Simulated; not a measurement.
Breaking a bond: CH2O2, SMILES O=CO. The C2–H5 bond (C2 also carries O, O; H5 carries nothing else) is varied alone, starting from the PBE0/def2-TZVP optimised geometry.

Method: FIC MRCISD+Q on CASSCF(2,2)/cc-pVTZ, frozen core.

Question: Relative to R = 1.10 Å, what are the energies at R = 1.04, 1.05, 1.48, 2.21 Å?

Answer: 5.1 kJ/mol at 1.04 Å, 3.3 kJ/mol at 1.05 Å, 121.0 kJ/mol at 1.48 Å, 365.4 kJ/mol at 2.21 Å.
